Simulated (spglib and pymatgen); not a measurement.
```cif
data_H3NO6Sr2
_chemical_formula_sum 'Sr2 H3 N1 O6'
_space_group_name_H-M_alt 'P-62m'
_space_group_IT_number 189
_space_group_name_Hall 'P -6 -2'
_cell_length_a 6.70433
_cell_length_b 6.70433
_cell_length_c 3.59152
_cell_angle_alpha 90.000
_cell_angle_beta 90.000
_cell_angle_gamma 120.000
loop_
_atom_site_label
_atom_site_type_symbol
_atom_site_symmetry_multiplicity
_atom_site_Wyckoff_symbol
_atom_site_fract_x
_atom_site_fract_y
_atom_site_fract_z
_atom_site_occupancy
Sr1 Sr 2 d 0.33333 0.66667 0.50000 1
H1 H 3 f 0.00000 0.32099 0.00000 1
N1 N 1 b 0.00000 0.00000 0.50000 1
O1 O 3 g 0.18922 0.18922 0.50000 1
O2 O 3 f 0.00000 0.46659 0.00000 1
```

Do the factor-group analysis of the Γ-point phonons.

Point group -6m2, 12 atoms in the primitive cell, 36 modes. Γ = 3A1' + 3A2' + 9E' + A1'' + 5A2'' + 3E''. Acoustic: E' + A2''. IR active: 8E' + 4A2''. Raman active: 3A1' + 8E' + 3E''. Silent: 3A2' + A1''. (Labels as in phonopy's character tables, standard setting.)

Structure: Materials Project mp-1095649, relaxed with DFT. Worked out with spglib and pymatgen to 0.01 Å.
